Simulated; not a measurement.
Worked example: relaxation of cell and atoms of ZnO (P6_3mc, 8 atoms in the cell).

Method: PBE, PAW files (plane waves).

```
CELL_PARAMETERS angstrom
      3.08529     0.00000     0.00000
     -1.54265     2.67194     0.00000
      0.00000     0.00000    10.10045
ATOMIC_POSITIONS crystal
  Zn 0.00000 0.00000 0.00000
  Zn 0.00000 0.00000 0.50000
  Zn 0.66667 0.33333 0.75018
  Zn 0.33333 0.66667 0.25018
  O  0.00000 0.00000 0.81216
  O  0.00000 0.00000 0.31216
  O  0.66667 0.33333 0.56329
  O  0.33333 0.66667 0.06329
```

Reference input (self-consistent single point, DFT, PBE, plane waves, PAW files): basis.ecutwfc = 30.9 Ry; kpoints.mp_grid.grid = 6 6 2; hamiltonian.xc = pbe; hamiltonian.pseudopotentials = {kind: paw} (an earlier, softer set of the program's PAW files); scf.occupations.method = cold; scf.occupations.width = 0.0037 Ry. This run's input differs from it in these lines:

Input for the program:
```diff
@@ -16,3 +16,3 @@
 basis:
-  ecutwfc: 30.9 Ry
+  ecutwfc: 43.4 Ry
 kpoints:
@@ -24,2 +24,4 @@
   occupations: { method: cold, width: 0.0037 Ry }
+relax:
+  cell: {}
 output:
```

Output (repeated stretches shortened):

```
   [... SCF lines of the steps left out ...]
relax step   1: F+E_penalty+E_count = -15546.11209251 eV  Δ(F+E_penalty+E_count) = +0.000e0 eV  max|allowed force component| = 1.268e-1 eV/Å  Δτ_max = 0.0000 Å  P = +31.714 GPa  Ω = 83.265 Å³  (10 SCF iters, dr2 threshold 1.00e-7 eV, accepted)
relax step   2: F+E_penalty+E_count = -15547.05227183 eV  Δ(F+E_penalty+E_count) = -9.402e-1 eV  max|allowed force component| = 5.988e-2 eV/Å  Δτ_max = 0.0026 Å  P = +14.488 GPa  Ω = 89.951 Å³  energy of the carried Pulay correction = -2.096e-3 eV  [...]
   [... lines left out ...]
relax step   5: F+E_penalty+E_count = -15547.40935522 eV  Δ(F+E_penalty+E_count) = -1.137e-3 eV  max|allowed force component| = 3.019e-4 eV/Å  Δτ_max = 0.0048 Å  P = -0.009 GPa  Ω = 98.568 Å³  energy of the carried Pulay correction = -4.572e-3 eV  [...]
relax step   6: F+E_penalty+E_count = -15547.41401061 eV  Δ(F+E_penalty+E_count) = -4.655e-3 eV  max|allowed force component| = 2.873e-4 eV/Å  Δτ_max = 0.0000 Å  P = -0.012 GPa  Ω = 98.568 Å³  stress off target by 1.46e-2 GPa  SCF on the basis [...]
basis re-selected at this cell: Δ(F+E_penalty+E_count) = -4.655e-3 eV, ΔP = -0.003 GPa vs the last step
the relaxation is at rest under the 12 symmetry operations that the run kept from its start: a minimum is not shown …
Stability not checked (fill_not_monotonic)
Free energy (F): -15547.414011 eV
Internal energy: -15547.414011 eV  (E = F + TS)
   [... lines left out ...]
Fermi energy:    7.050165 eV
  cell:  # Å, volume = 98.5683 Å³
   [... lines left out ...]
    - { symbol: O, position: [-1.4185052155945431e-33, 3.1534964732366603e-34, 0.8120638786787656] }
    - { symbol: O, position: [1.2252392155713961e-34, -5.976621104944155e-34, 0.3120638786787654] }
    - { symbol: O, position: [0.6666666666666667, 0.33333333333333337, 0.562303482741748] }
    - { symbol: O, position: [0.33333333333333337, 0.6666666666666666, 0.06230348274174799] }
```

The run converged. 

Summary of the result:
```
Property                                                                                               Value
------------------------------------------------  ----------------------------------------------------------
Free energy E − TS (on the zero of these files)                                               -15547.4140 eV
Top of the valence band (on the code's own zero)                                                     6.67 eV
Gap on the k-point mesh                                                                              0.69 eV
Pressure                                                                                           -0.01 GPa
Final cell                                        a = b = 3.272 Å, c = 10.629 Å, α = β = 90.00°, γ = 120.00°
Final volume per atom                                                                               12.32 Å³
Relaxation steps                                                                                           6
```

The starting cell was generated: these elements placed on a structure prototype, without a prior relaxation; it need not be a known phase or ordering of this composition. Its lattice was rescaled by a random factor within 2.5 % of one. The relaxation keeps the symmetry of its start, so its end need not be a minimum. The program's pressure includes its estimate of the finite-basis (Pulay) stress.

Cost on one core of a shared machine: roughly 90 s.
